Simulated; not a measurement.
**Habitual settings against a tight run: Zn3In (P1, 8 atoms in the cell)**

Self-consistent single point.

```
Zn3In
1.0
    2.56602    -6.51354     0.00000
    2.56602     6.51354     0.00000
    0.00000     0.00000     4.53184
Zn In
6 2
Direct
  0.89807   0.12550   0.24685
  0.10412   0.85520   0.75608
  0.33238   0.19019   0.25130
  0.67540   0.82033   0.73579
  0.19213   0.33132   0.71969
  0.82994   0.68059   0.27511
  0.68805   0.29751   0.76837
  0.27990   0.69934   0.24681
```

Method of the run: PBEsol, default PAW files made with PBE (plane waves).

Base settings: basis.ecutwfc = 420 eV; kpoints.mp_grid.grid = 4 4 5; kpoints.mp_grid.shift = 0.5 0.5 0.5; hamiltonian.xc = pbesol; hamiltonian.pseudopotentials = {kind: paw} (the program's default PAW files); scf.occupations.method = methfessel_paxton; scf.occupations.width = 0.272 eV.

Tight run (finer mesh or higher cutoff; not a proven limit): basis.ecutwfc: 420 eV → 590 eV; kpoints.mp_grid.grid: 4 4 5 → 6 6 7; scf.convergence.dr2_threshold: default (1e-07 eV) → 1e-09 eV. It gave Fermi level (on the code's own zero) 9.68 eV; pressure -3.50 GPa; largest force (vector length) 0.586 eV/Å.

Quick runs, as changes from the base:
- A: the base itself
- B: basis.ecutwfc: 420 eV → 250 eV; kpoints.mp_grid.grid: 4 4 5 → 3 3 3
- C: basis.ecutwfc: 420 eV → 210 eV; kpoints.mp_grid.grid: 4 4 5 → 4 4 4; scf.occupations.method: methfessel_paxton → cold; scf.convergence.dr2_threshold: default (1e-07 eV) → 0.001 eV
- D: kpoints.mp_grid.grid: 4 4 5 → 4 4 4; scf.occupations.method: methfessel_paxton → cold

Energies are extrapolated to zero smearing width, which holds to low order in the width alone.

The count of work is k-points × plane waves × bands × iterations; it is no time. 

Pressures in the table are the program's without its Pulay estimate, at a fixed set of plane waves; the tight run's value above holds the estimate.

The starting cell comes from a database of computed structures (which also holds hypothetical and non-ambient phases and stackings), without a prior relaxation at this level. Its atoms were displaced at random from the sites of space group no. 63. In the base run, with a pressure of about -3 GPa the cell is away from its equilibrium volume at this level.

```
run  energy less tight (meV/atom)  pressure less tight (GPa)  largest miss in a force vector (eV/Å)  count of work / tight
---  ----------------------------  -------------------------  -------------------------------------  ---------------------
A                             3.1                      -0.02                                  0.105                   0.14
B                          1059.2                     -62.06                                  0.338                  0.023
C                          4916.1                    -202.17                                  0.434                  0.027
D                            14.6                      -0.03                                  0.133                   0.12
```

Among the runs at the tight run's level, the energy misses run from 3.1 to 4916.1 meV/atom.

Left out of this page: 2 runs of the series outside the window shown, repeating another row's setting, or not comparable.

Keys are those of the program.
